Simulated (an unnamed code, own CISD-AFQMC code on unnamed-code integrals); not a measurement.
HOS, SMILES `[O+]S` (excited triplet) (charge 1, multiplicity 3). This triplet is an excited state, 1.22 eV above the relaxed singlet at the level composite: frozen-core CCSD(T) with HF/cc-pV5Z and the correlation energy extrapolated as X^-3 from cc-pVQZ and cc-pV5Z, plus phaseless AFQMC minus CCSD(T) in cc-pVTZ // B3LYP-D3(BJ)/def2-TZVP (unnamed code), with a statistical error of ±0.02 eV.

Z-matrix (Å, degrees):
```
S
O 1 1.5264
H 1 1.3904 2 96.43
```
Charge +1, spin multiplicity 3.

Frozen-core energies in cc-pVTZ from the unnamed code at a geometry from B3LYP-D3(BJ)/def2-TZVP; the HF reference has <S^2> = 2.04 and the T1 diagnostic is 0.043.

```tsv
level	energy (Ha)
HF	-472.61646
MP2	-472.95378
CCSD	-472.98844
```

### Question
Estimate the energies of CCSD(T), CCSDT, phaseless AFQMC, CISD trial (own CISD-AFQMC code on the unnamed code integrals; ±0.39 mHa) and CCSDT(Q), and give each level's difference from CCSDT(Q).

### Answer

```json
[
 {"level": "MP2", "energy (Ha)": "-472.95378", "difference from CCSDT(Q) (mHa)": "54.06"},
 {"level": "CCSD", "energy (Ha)": "-472.98844", "difference from CCSDT(Q) (mHa)": "19.40"},
 {"level": "CCSD(T)", "energy (Ha)": "-473.00487", "difference from CCSDT(Q) (mHa)": "2.97"},
 {"level": "CCSDT", "energy (Ha)": "-473.00654", "difference from CCSDT(Q) (mHa)": "1.30"},
 {"level": "phaseless AFQMC, CISD trial (own CISD-AFQMC code on the unnamed code integrals; ±0.39 mHa)", "energy (Ha)": "-473.00637", "difference from CCSDT(Q) (mHa)": "1.47"},
 {"level": "CCSDT(Q)", "energy (Ha)": "-473.00784", "difference from CCSDT(Q) (mHa)": "0.00"}
]
```
